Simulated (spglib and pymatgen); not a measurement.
An unreduced description of a crystal follows.

```
SmAl8SiAu4
1.0
   -8.99631     2.99877    14.28758
    5.99754    -5.99754     0.00000
    0.00000     5.99754     0.00000
Al Au Si Sm
16 8 2 2
Direct
  0.77332   0.51986   0.51171
  0.56372   0.20546   0.30211
  0.77332   0.01966   0.01151
  0.35592   0.89396   0.59491
  0.98112   0.83176   0.71951
  0.56372   0.20546   0.80231
  0.35592   0.39336   0.59371
  0.98112   0.33116   0.71951
  0.98112   0.33116   0.21891
  0.35592   0.39336   0.09431
  0.77332   0.51986   0.01191
  0.77332   0.01966   0.51171
  0.56372   0.70526   0.30211
  0.35592   0.89396   0.09431
  0.56372   0.70526   0.80191
  0.98112   0.83176   0.22011
  0.45872   0.29786   0.69711
  0.66852   0.61256   0.40691
  0.25432   0.49126   0.99271
  0.87832   0.92726   0.11671
  0.08272   0.73386   0.82111
  0.45872   0.79786   0.69711
  0.66852   0.11256   0.40691
  0.87832   0.42726   0.11671
  0.08412   0.23596   0.82251
  0.25292   0.98916   0.99131
  0.16852   0.86256   0.40691
  0.16852   0.36256   0.40691
```

Q: Determine the space group and list the independent atoms.

A: Tetragonal, point group 4/mmm, Pearson symbol tI56; the primitive cell holds 28 atoms. Sites, in one of the equivalent choices of origin:

Space group I4/mmm (No. 139); a = 5.9975 Å, b = 5.9975 Å, c = 28.5752 Å, α = 90.00°, β = 90.00°, γ = 90.00°

| atom | site | symmetry | x | y | z |
|---|---|---|---|---|---|
| Sm | 4d | -4m2 | 0.0000 | 0.5000 | 0.2500 |
| Al | 16m | ..m | 0.2503 | 0.2503 | 0.1563 |
| Al | 16m | ..m | 0.2501 | 0.2501 | 0.0524 |
| Si | 4e | 4mm | 0.0000 | 0.0000 | 0.2922 |
| Au | 4e | 4mm | 0.0000 | 0.0000 | 0.2071 |
| Au | 2a | 4/mmm | 0.0000 | 0.0000 | 0.0000 |
| Au | 8g | 2mm. | 0.0000 | 0.5000 | 0.1049 |
| Au | 2b | 4/mmm | 0.0000 | 0.0000 | 0.5000 |

Structure: Materials Project mp-1208872, relaxed with DFT. By spglib and pymatgen, symprec 0.01 Å.
